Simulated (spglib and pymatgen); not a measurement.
Zr$_{6}$Fe$_{23}$: cubic, a = 11.7398 Å, b = 11.7398 Å, c = 11.7398 Å, α = 90.00°, β = 90.00°, γ = 90.00°.

Task: Compute d for (3 -2 1) and (-1 0 2) and their interplanar angle.

Result: d(3 -2 1) = 3.138 Å, d(-1 0 2) = 5.250 Å, angle between normals 96.9°; both lie in the zone [-4 -7 -2].

Task: Compute d for (3 -1 2) and (1 1 -2) and their interplanar angle.

Result: d(3 -1 2) = 3.138 Å, d(1 1 -2) = 4.793 Å, angle between normals 102.6°; both lie in the zone [021].

Task: Compute d for (0 3 -1) and (110) and their interplanar angle.

Result: d(0 3 -1) = 3.712 Å, d(110) = 8.301 Å, angle between normals 47.9°; both lie in the zone [1 -1 -3].

The structure is the DFT-relaxed one (GGA, GGA+U or r2SCAN) of Materials Project entry mp-582924. By spglib and pymatgen, symprec 0.01 Å.
